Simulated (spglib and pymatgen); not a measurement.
## Rb2PdCl4: a form to analyse

```cif
data_Cl4PdRb2
_chemical_formula_sum 'Rb2 Pd1 Cl4'
_space_group_name_H-M_alt 'P4/mmm'
_space_group_IT_number 123
_space_group_name_Hall '-P 4 2'
_cell_length_a 7.25051
_cell_length_b 7.25051
_cell_length_c 4.34642
_cell_angle_alpha 90.000
_cell_angle_beta 90.000
_cell_angle_gamma 90.000
loop_
_atom_site_label
_atom_site_type_symbol
_atom_site_symmetry_multiplicity
_atom_site_Wyckoff_symbol
_atom_site_fract_x
_atom_site_fract_y
_atom_site_fract_z
_atom_site_occupancy
Rb1 Rb 2 e 0.00000 0.50000 0.50000 1
Pd1 Pd 1 a 0.00000 0.00000 0.00000 1
Cl1 Cl 4 j 0.22637 0.22637 0.00000 1
```

Task: With the formal charges Rb +1, Pd +2, Cl -1, give the electrostatic site potentials and the Ewald energy per formula unit.

Result: Ewald energy -41.11 eV per Rb2PdCl4 (-3967 kJ/mol). Potentials: Rb (2e) -7.63 V, Pd (1a) -15.34 V, Cl (4j) 9.07 V (zero of potential: the cell average). This is the point-charge term alone, without repulsion, polarisation or covalency.

The structure is the DFT-relaxed one (GGA, GGA+U or r2SCAN) of Materials Project entry mp-1025201. Worked out with spglib and pymatgen to 0.01 Å.
